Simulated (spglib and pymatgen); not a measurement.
## Ho(AlC)3: one structure

Ho(AlC)3: hexagonal, a = 3.4086 Å, b = 3.4086 Å, c = 17.2054 Å, α = 90.00°, β = 90.00°, γ = 120.00°.

Give the spacings of the planes (213) and (-1 -2 3) and the angle between them.

d(213) = 1.095 Å, d(-1 -2 3) = 1.095 Å, angle between normals 149.1°; both lie in the zone [3 -3 -1].

Give the spacings of the planes (011) and (0 1 -1) and the angle between them.

d(011) = 2.909 Å, d(0 1 -1) = 2.909 Å, angle between normals 19.5°; both lie in the zone [-1 0 0].

Give the spacings of the planes (2 -1 1) and (-1 0 3) and the angle between them.

d(2 -1 1) = 1.696 Å, d(-1 0 3) = 2.625 Å, angle between normals 136.1°; both lie in the zone [-3 -7 -1].

Structure: Materials Project mp-973634, relaxed with DFT. (spglib and pymatgen; tolerance 0.01 Å.)
